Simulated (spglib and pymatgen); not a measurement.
# TiZnO3 structure problem

```
CELL_PARAMETERS angstrom
      2.57096     1.48434     4.65057
     -2.57096     1.48434     4.65057
      0.00000    -2.96868     4.65057
ATOMIC_POSITIONS crystal
  Ti 0.50102 0.50102 0.50102
  Ti 0.00102 0.00102 0.00102
  Zn 0.77970 0.77970 0.77970
  Zn 0.27970 0.27970 0.27970
  O  0.86231 0.22139 0.60608
  O  0.22139 0.60608 0.86231
  O  0.60608 0.86231 0.22139
  O  0.36231 0.10608 0.72139
  O  0.72139 0.36231 0.10608
  O  0.10608 0.72139 0.36231
```

**Question.** Compute the reciprocal basis b1, b2, b3 (a_i·b_j = 2π δ_ij).

**Answer.** rows in 1/Å:
```
 1.2220   0.7055   0.4504
-1.2220   0.7055   0.4504
 0.0000  -1.4110   0.4504
```

Zone volume 2.329 Å⁻³.

**Question.** How many irreducible k-points remain of a Γ-centred 10×10×10 mesh, with time reversal?

**Answer.** 116 of 1000.

**Question.** Give a standard band path and its points in this reciprocal basis.

**Answer.** This is not unique; one that fits is the path of Hinuma et al. (seekpath, lattice type hR1): Γ–T, T–H_2, H_0–L, L–Γ, Γ–S_0, S_2–F, F–Γ.

```csv
point,k1,k2,k3
Γ,0.0000,0.0000,0.0000
T,0.5000,0.5000,0.5000
H_2,0.7654,0.2346,0.5000
H_0,0.5000,-0.2346,0.2346
L,0.5000,0.0000,0.0000
S_0,0.3673,-0.3673,0.0000
S_2,0.6327,0.0000,0.3673
F,0.5000,0.0000,0.5000
```

Structure: Materials Project mp-1078470, relaxed with DFT. Worked out with spglib and pymatgen to 0.01 Å.
